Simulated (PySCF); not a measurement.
Gas-phase reaction: 3 SnF₂ + 2 SnCl₃ = 2 SnF₃ + 3 SnCl₂

Energies from PySCF, thermal terms from the rigid-rotor harmonic-oscillator model, ideal gas at 1 bar. † marks an energy on the PBE0/def2-TZVP geometry and frequencies; other levels use their own. MP2 and CCSD(T) freeze the core. Open shells (unrestricted): SnCl₃ (multiplicity 2), SnF₃ (multiplicity 2); the rest are closed-shell singlets. Sn: scalar-relativistic def2 core potential, no spin-orbit coupling. SnCl₃, SnF₃: computed as isolated molecules; such fragments, hydroxides, amides, oligomers or adducts are transient or little studied in the gas. MP2 isn't extrapolated to the basis-set limit; its ΔH°(298 K) is 74.6 kJ in def2-SVP and 76.7 kJ in def2-TZVPP. CCSD(T) isn't extrapolated to the basis-set limit. The harmonic model lacks anharmonicity and excited electronic states, which grow with temperature; levels with a mode under 35 cm⁻¹ are left out. Soft modes under 120 cm⁻¹ make the harmonic entropy rough for SnCl₃, SnCl₂.

```csv
level,"ΔE electronic, kJ","ΔH°(298 K), kJ","ΔS°(298 K), J/K","ΔG°(800 K), kJ"
CCSD(T)/def2-SVP†,82,82,1,82
MP2/def2-SVP†,74,75,1,74
PBE/def2-SVP,66,66,2,65
PBE/def2-TZVP†,73,74,1,73
PBE0/def2-QZVP†,72,73,1,72
PBE0/def2-TZVP,72,72,1,72
r2SCAN/def2-TZVP†,70,70,1,70
ωB97M-V/def2-TZVP†,82,83,1,82
```
ΔH° is lowest at PBE/def2-SVP and highest at ωB97M-V/def2-TZVP†. No reference value is set beside these.
